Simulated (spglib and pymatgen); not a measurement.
La(AlZn)2: a form to analyse

La(AlZn)2: tetragonal, a = 4.2473 Å, b = 4.2473 Å, c = 10.9337 Å, α = 90.00°, β = 90.00°, γ = 90.00°.

**Question.** Compute d for (232) and (1 2 -2) and their interplanar angle.

**Answer.** d(232) = 1.152 Å, d(1 2 -2) = 1.794 Å, angle between normals 32.1°; both lie in the zone [-10 6 1].

**Question.** Give the spacings of the planes (-1 2 3) and (0 -1 2) and the angle between them.

**Answer.** d(-1 2 3) = 1.684 Å, d(0 -1 2) = 3.354 Å, angle between normals 110.0°; both lie in the zone [721].

**Question.** Give the spacings of the planes (230) and (-1 2 1) and the angle between them.

**Answer.** d(230) = 1.178 Å, d(-1 2 1) = 1.871 Å, angle between normals 60.7°; both lie in the zone [3 -2 7].

The structure is the DFT-relaxed one (GGA, GGA+U or r2SCAN) of Materials Project entry mp-569713. Analysis: spglib and pymatgen, 0.01 Å.
